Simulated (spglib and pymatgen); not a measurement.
Space group Pnma (No. 62); a = 9.9677 Å, b = 11.5717 Å, c = 10.3531 Å, α = β = γ = 90.00°

```csv
atom,site,symmetry,x,y,z
Rb,8d,1,0.4344,0.0445,0.1982
Rb,4c,.m.,0.1380,0.2500,0.9189
Sb,4c,.m.,0.2217,0.2500,0.4796
Se,8d,1,0.1502,0.5720,0.0330
Se,4c,.m.,0.0013,0.2500,0.5952
Se,4c,.m.,0.1783,0.2500,0.2431
```

Q: Do the factor-group analysis of the Γ-point phonons.

A: Point group mmm, 32 atoms in the primitive cell, 96 modes. Γ = 14Ag + 10B1g + 14B2g + 10B3g + 10Au + 14B1u + 10B2u + 14B3u. Acoustic: B1u + B2u + B3u. IR active: 13B1u + 9B2u + 13B3u. Raman active: 14Ag + 10B1g + 14B2g + 10B3g. Silent: 10Au. (Labels as in phonopy's character tables, standard setting.)

Structure: Materials Project mp-17638, relaxed with DFT. By spglib and pymatgen, symprec 0.01 Å.
